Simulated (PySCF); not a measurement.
Gas-phase reaction: 2 Al(CH₃)₂NH₂ + 4 CH → 2 Al + 2 HCN + 3 C₂H₆

Energies from PySCF, thermal terms from the rigid-rotor harmonic-oscillator model, ideal gas at 1 bar. † marks an energy on the PBE0/def2-TZVP geometry and frequencies; other levels use their own. Open shells (unrestricted): CH (multiplicity 2), Al (multiplicity 2); the rest are closed-shell singlets. Spin-orbit splitting is ignored; it lowers the true energy and changes the entropy of CH, Al. Al(CH₃)₂NH₂: computed as isolated molecules; such fragments, hydroxides, amides, oligomers or adducts are transient or little studied in the gas. Warning, spin contamination: CH (PBE/def2-SVP, PBE/def2-TZVP†, PBE0/def2-QZVP†, ωB97M-V/def2-TZVP†).

PBE/def2-TZVP† gives ΔH°(298 K) = -1552 kJ.

Task: What do ωB97M-V/def2-TZVP†, PBE0/def2-QZVP†, PBE/def2-SVP give?

Result: ωB97M-V/def2-TZVP†: -1428 kJ; PBE0/def2-QZVP†: -1471 kJ; PBE/def2-SVP: -1607 kJ. For scale, ΔH°(298 K) is -1552 kJ at this level, -1428 kJ at ωB97M-V/def2-TZVP†, and runs from -1686 to -1417 kJ over the 13 levels computed.
